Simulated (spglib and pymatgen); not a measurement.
**In(Co11B3)2 in Fm-3m**

```cif
data_B24Co88In4
_chemical_formula_sum 'In4 Co88 B24'
_space_group_name_H-M_alt 'Fm-3m'
_space_group_IT_number 225
_space_group_name_Hall '-F 4 2 3'
_cell_length_a 10.51921
_cell_length_b 10.51921
_cell_length_c 10.51921
_cell_angle_alpha 90.000
_cell_angle_beta 90.000
_cell_angle_gamma 90.000
loop_
_atom_site_label
_atom_site_type_symbol
_atom_site_symmetry_multiplicity
_atom_site_Wyckoff_symbol
_atom_site_fract_x
_atom_site_fract_y
_atom_site_fract_z
_atom_site_occupancy
In1 In 4 a 0.00000 0.00000 0.00000 1
Co1 Co 8 c 0.25000 0.25000 0.25000 1
Co2 Co 32 f 0.38107 0.38107 0.38107 1
Co3 Co 48 h 0.00000 0.17308 0.17308 1
B1 B 24 e 0.00000 0.00000 0.27700 1
```

**Question.** How many optical modes are there at Γ, of which symmetry, and which show in IR and Raman spectra?

**Answer.** Point group m-3m, 29 atoms in the primitive cell, 87 modes. Γ = 3A1g + A2g + 4Eg + 4T1g + 6T2g + 2A2u + 2Eu + 9T1u + 4T2u. Acoustic: T1u. IR active: 8T1u. Raman active: 3A1g + 4Eg + 6T2g. Silent: A2g + 4T1g + 2A2u + 2Eu + 4T2u. (Labels as in phonopy's character tables, standard setting.)

**Question.** State what symmetry allows for the dielectric, piezoelectric and elastic tensors.

**Answer.** 
| Property | Result |
|---|---|
| Point group | m-3m |
| Centre of inversion | yes |
| Chiral (Sohncke) group | no |
| Spontaneous polarisation | forbidden |
| Dielectric tensor | 1 independent; non-zero ε11, ε22, ε33 |
| Piezoelectric tensor | all zero |
| Elastic tensor | 3 independent; non-zero C11, C12, C13, C22, C23, C33, C44, C55, C66 |

(Cartesian frame: a along x, b in the xy plane; Voigt indices.)

The structure is the DFT-relaxed one (GGA, GGA+U or r2SCAN) of Materials Project entry mp-1194097. Analysis: spglib and pymatgen, 0.01 Å.
